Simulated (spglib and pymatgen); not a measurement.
Consider the following.

```yaml
crystal:
  lattice:
    - [5.35763, 0.00000, 0.00000]
    - [0.00000, 4.16592, 0.00000]
    - [0.00000, 0.00000, 7.75002]
  atoms:
    - { symbol: Zn, position: [0.31362, 0.25000, 0.90086] }
    - { symbol: Zn, position: [0.68638, 0.75000, 0.09914] }
    - { symbol: Zn, position: [0.18638, 0.75000, 0.40086] }
    - { symbol: Zn, position: [0.81362, 0.25000, 0.59914] }
    - { symbol: Pd, position: [0.82671, 0.25000, 0.93051] }
    - { symbol: Pd, position: [0.17329, 0.75000, 0.06949] }
    - { symbol: Pd, position: [0.67329, 0.75000, 0.43051] }
    - { symbol: Pd, position: [0.32671, 0.25000, 0.56949] }
    - { symbol: Pd, position: [0.96205, 0.25000, 0.27627] }
    - { symbol: Pd, position: [0.03795, 0.75000, 0.72373] }
    - { symbol: Pd, position: [0.53795, 0.75000, 0.77627] }
    - { symbol: Pd, position: [0.46205, 0.25000, 0.22373] }
```

**Question.** Reduce this cell to its standard setting and name the space group.

**Answer.** Orthorhombic, point group mmm, Pearson symbol oP12; the primitive cell holds 12 atoms. Sites, in one of the equivalent choices of origin:

Space group Pnma (No. 62); a = 5.358 Å, b = 4.166 Å, c = 7.750 Å, α = 90.00°, β = 90.00°, γ = 90.00°

```tsv
atom	site	symmetry	x	y	z
Zn	4c	.m.	0.1864	0.7500	0.4009
Pd	4c	.m.	0.1733	0.7500	0.0695
Pd	4c	.m.	0.4621	0.2500	0.2237
```

Structure: Materials Project mp-1103252, relaxed with DFT. Worked out with spglib and pymatgen to 0.01 Å.
